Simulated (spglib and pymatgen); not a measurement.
ScFeC2 in P4/nmm

Space group P4/nmm, origin choice 1 (No. 129); a = b = 3.354 Å, c = 7.315 Å, α = β = γ = 90.00°

```
atom  site  symmetry       x       y       z
----  ----  --------  ------  ------  ------
Sc      2c       4mm  0.5000  0.0000  0.3484
Fe      2a      -4m2  0.0000  0.0000  0.0000
C       2c       4mm  0.0000  0.5000  0.1565
C       2c       4mm  0.0000  0.5000  0.3499
```

Task: Generate every atomic position in the conventional cell.

Result: 8 atoms, in fractional coordinates:

```json
[
 {"atom": "Sc", "x": "0.0000", "y": "0.5000", "z": "0.6516"},
 {"atom": "Sc", "x": "0.5000", "y": "0.0000", "z": "0.3484"},
 {"atom": "Fe", "x": "0.0000", "y": "0.0000", "z": "0.0000"},
 {"atom": "Fe", "x": "0.5000", "y": "0.5000", "z": "0.0000"},
 {"atom": "C", "x": "0.0000", "y": "0.5000", "z": "0.1565"},
 {"atom": "C", "x": "0.5000", "y": "0.0000", "z": "0.8435"},
 {"atom": "C", "x": "0.0000", "y": "0.5000", "z": "0.3499"},
 {"atom": "C", "x": "0.5000", "y": "0.0000", "z": "0.6501"}
]
```

Coordinates from mp-1080113 of the Materials Project (computed, not measured). (spglib and pymatgen; tolerance 0.01 Å.)
